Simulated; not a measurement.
Input and output of a relaxation of the atoms for PtS2 (P3m1, 3 atoms in the cell).

Level of theory: PBE (plane waves, PAW).

The change in words: one atom moved by 0.15 angstrom; relax: default → atoms; relax.f_tol: default → 0.001 eV/Å. Reference geometry:
```
PtS2
1.0
    1.76115    -3.05040     0.00000
    1.76115     3.05040     0.00000
    0.00000     0.00000     5.01480
Pt S
1 2
Cartesian
  0.00000   0.00000   0.00000
  1.76115   1.01680   1.15340
  1.76115  -1.01680   3.86140
```

Reference input (self-consistent single point, DFT, PBE, plane waves, default PAW files): basis.ecutwfc = 420 eV; kpoints.mp_grid.grid = 8 8 5; hamiltonian.xc = pbe; hamiltonian.pseudopotentials = {kind: paw} (the program's default PAW files); scf.occupations.method = fermi_dirac; scf.occupations.width = 0.05 eV. This run's input differs from it in these lines:

Input for the program:
```diff
@@ -6,5 +6,5 @@
   atoms:
-    - { symbol: Pt, position: [0.00000000, 0.00000000, 0.00000000] }
-    - { symbol: S, position: [0.33333333, 0.66666667, 0.23000000] }
-    - { symbol: S, position: [0.66666667, 0.33333333, 0.77000000] }
+    - { symbol: Pt, position: [0.00000000, 0.00000000, 0.02991100] }
+    - { symbol: S, position: [0.33333300, 0.66666700, 0.23000000] }
+    - { symbol: S, position: [0.66666700, 0.33333300, 0.77000000] }
 basis:
@@ -18,2 +18,4 @@
   occupations: { method: fermi_dirac, width: 0.05 }
+relax:
+  f_tol: 0.001
 output:
```

Log, with long lists cut:

```
   [... SCF lines of the steps left out ...]
relax step   1: F+E_penalty+E_count = -14327.78669536 eV  Δ(F+E_penalty+E_count) = +0.000e0 eV  max|allowed force component| = 3.171e0 eV/Å  Δτ_max = 0.0000 Å  (7 SCF iters, dr2 threshold 1.00e-7 eV, accepted)
relax step   2: F+E_penalty+E_count = -14328.13410425 eV  Δ(F+E_penalty+E_count) = -3.474e-1 eV  max|allowed force component| = 3.694e-1 eV/Å  Δτ_max = 0.1565 Å  (6 SCF iters, dr2 threshold 1.00e-4 eV, accepted)
relax step   3: F+E_penalty+E_count = -14328.14067836 eV  Δ(F+E_penalty+E_count) = -6.574e-3 eV  max|allowed force component| = 1.854e-2 eV/Å  Δτ_max = 0.0229 Å  (4 SCF iters, dr2 threshold 8.53e-6 eV, accepted)
relax step   4: F+E_penalty+E_count = -14328.14069503 eV  Δ(F+E_penalty+E_count) = -1.667e-5 eV  max|allowed force component| = 4.373e-5 eV/Å  Δτ_max = 0.0012 Å  (5 SCF iters, dr2 threshold 2.15e-8 eV, accepted)
relax step   5: F+E_penalty+E_count = -14328.14069504 eV  Δ(F+E_penalty+E_count) = -7.381e-9 eV  max|allowed force component| = 5.205e-5 eV/Å  Δτ_max = 0.0000 Å  (3 SCF iters, accepted)
the relaxation is at rest under the 6 symmetry operations that the run kept from its start: a minimum is not shown …
Stability not checked: this state was not tested for a lower state beside it, because too few of the mixer's solves of this state at the end of the SCF gave a …
Free energy (F): -14328.140695 eV
Internal energy: -14328.140646 eV  (E = F + TS)
E sigma→0 (E₀):  -14328.140670 eV
Entropy (-TS):   -0.000049 eV (-0.016 meV/atom)
Fermi energy:    11.660950 eV
--- Forces (eV/Å), atoms counted from 1 ---
  atom   1  Pt    -0.00000000    -0.00000000    -0.00005071
   [... lines left out ...]
  F+E_penalty+E_count = -14328.14069504 eV   max|allowed force component| = 5.205e-5 eV/Å
  atoms:
    - { symbol: Pt, position: [-1.050625518794067e-18, -1.0506255187940675e-18, 0.009970700557078492] }
    - { symbol: S, position: [0.33333333333333326, 0.6666666666666666, 0.2581299361660249] }
    - { symbol: S, position: [0.6666666666666666, 0.33333333333333326, 0.7618103632768966] }
```

The run converged.  The full log also holds: “iter 5 did not close the SCF: its close was put off for the readings that it lacked (scf_convergence_deferred on its scf_iter line)”.

Summary of the result:
```
Quantity                                                 Result
-----------------------------------------------  --------------
Free energy E − TS (on the zero of these files)  -14328.1407 eV
Gap on the k-point mesh                                 0.65 eV
Pressure                                               5.59 GPa
Relaxation steps                                              5
```

The starting cell has typed, rounded lattice constants, without a prior relaxation at this level. Its lattice was rescaled by up to half a per cent. For this run, on top of that: one atom moved by 0.15 angstrom. Spin-orbit coupling is off. The relaxation keeps the symmetry of its start, so its end need not be a minimum. The program's pressure includes its estimate of the finite-basis (Pulay) stress.
